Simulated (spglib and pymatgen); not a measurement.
A powder of MgCu$_{4}$Sn is cubic.

Simulated powder pattern, Cu Kα, λ = 1.54184 Å (kinematic, ideal powder, no thermal factors, no anomalous dispersion; the 18 strongest lines at most, above 1 %, up to 2θ = 90°):

| 2θ (°) | I/Imax (%) |
|---|---|
| 22.04 | 17 |
| 25.51 | 15 |
| 36.39 | 27 |
| 42.95 | 100 |
| 44.96 | 40 |
| 52.40 | 3.7 |
| 57.52 | 3.8 |
| 59.16 | 5.2 |
| 65.47 | 9.3 |
| 70.00 | 29 |
| 77.28 | 22 |
| 81.54 | 2.5 |
| 82.95 | 2.6 |
| 88.56 | 4.1 |

Q: What lattice and cell parameters give these lines?

A: With 1/d² = (h² + k² + l²)/a², the values of sin²θ stand in the ratios 3 : 4 : 8 : 11 : 12 : 16 : 19 : 20 : 24 : 27 : 32 : 35 : 36 : 40. Centring F, a = b = c = 6.984 Å, α = β = γ = 90.00°. Lines: 22.04° (111), 25.51° (200), 36.39° (220), 42.95° (311), 44.96° (222), 52.40° (400), 57.52° (331), 59.16° (420), 65.47° (422), 70.00° (511)+(333), 77.28° (440), 81.54° (531), 82.95° (442)+(600), 88.56° (620). The structure behind the pattern has space group F-43m (No. 216); the lines alone need not fix it.

Coordinates from mp-3676 of the Materials Project (computed, not measured). Analysis: spglib and pymatgen, 0.01 Å.
